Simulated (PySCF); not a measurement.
Gas-phase reaction: 2 GeO + 4 HOF → 2 GeH₂F₂ + 3 O₂

Method: PySCF energies plus ideal-gas RRHO corrections (1 bar). † marks an energy on the PBE0/def2-TZVP geometry and frequencies; other levels use their own. CCSD(T) freezes the core. 6-31G* has spherical d functions here. Open shells (unrestricted): O₂ (multiplicity 3); the rest are closed-shell singlets. B3LYP is the form with VWN-RPA correlation. Ge: all electrons, no relativistic terms. GeH₂F₂: computed as isolated molecules; such fragments, hydroxides, amides, oligomers or adducts are transient or little studied in the gas. CCSD(T) isn't extrapolated to the basis-set limit; its ΔH°(298 K) is -809.6 kJ in def2-SVP and -762.8 kJ in def2-TZVPP. The harmonic model lacks anharmonicity and excited electronic states, which grow with temperature; levels with a mode under 35 cm⁻¹ are left out. Warning, large T1 diagnostic: GeO (CCSD(T)/def2-TZVPP†).

ΔH° and ΔS° at 298 K: B3LYP/def2-TZVP† -771 kJ, -183 J/K; CCSD(T)/def2-TZVPP† -763 kJ, -183 J/K; HF/6-31G* -1193 kJ, -185 J/K; HF/def2-TZVP† -1197 kJ, -183 J/K.

Problem. With the heat capacities included, give log10 K (1 bar) at 600, 800, 1000, 1200, 1800 K from B3LYP/def2-TZVP†, CCSD(T)/def2-TZVPP†, HF/6-31G*, HF/def2-TZVP†.

Solution. 
```
T (K)  B3LYP/def2-TZVP†  CCSD(T)/def2-TZVPP†  HF/6-31G*  HF/def2-TZVP†
-----  ----------------  -------------------  ---------  -------------
600                57.7                 57.0       94.3           94.8
800                41.1                 40.6       68.5           68.9
1000               31.2                 30.8       53.1           53.5
1200               24.7                 24.3       42.9           43.2
1800               13.9                 13.7       26.0           26.3
```
